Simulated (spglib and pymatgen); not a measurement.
This cell was written in a non-standard basis with a shifted origin.

```cif
data_C2La6Pb2
_chemical_formula_sum 'C2 La6 Pb2'
_space_group_name_H-M_alt 'P 1'
_space_group_IT_number 1
_cell_length_a 9.07451
_cell_length_b 5.23917
_cell_length_c 9.07451
_cell_angle_alpha 54.736
_cell_angle_beta 109.471
_cell_angle_gamma 125.264
loop_
_space_group_symop_operation_xyz
  'x, y, z'
loop_
_atom_site_label
_atom_site_type_symbol
_atom_site_fract_x
_atom_site_fract_y
_atom_site_fract_z
_atom_site_occupancy
C1 C 0.36681 0.49159 0.20793 1
C2 C 0.86681 0.49159 0.70793 1
La1 La 0.36681 0.99159 0.20793 1
La2 La 0.11681 0.49159 0.95793 1
La3 La 0.86681 0.99159 0.70793 1
La4 La 0.11681 0.99159 0.45793 1
La5 La 0.61681 0.99159 0.95793 1
La6 La 0.61681 0.49159 0.45793 1
Pb1 Pb 0.86681 0.49159 0.20793 1
Pb2 Pb 0.36681 0.49159 0.70793 1
```

### Question
Determine the space group and list the independent atoms.

### Answer
Cubic, point group m-3m, Pearson symbol cP5, anti-perovskite structure; the primitive cell holds 5 atoms. Sites, in one of the equivalent choices of origin:

Space group Pm-3m (No. 221); a = b = c = 5.239 Å, α = β = γ = 90.00°

```
atom  site  symmetry       x       y       z
----  ----  --------  ------  ------  ------
La      3c    4/mm.m  0.0000  0.5000  0.5000
Pb      1a      m-3m  0.0000  0.0000  0.0000
C       1b      m-3m  0.5000  0.5000  0.5000
```

Coordinates from mp-10611 of the Materials Project (computed, not measured). Analysis: spglib and pymatgen, 0.01 Å.
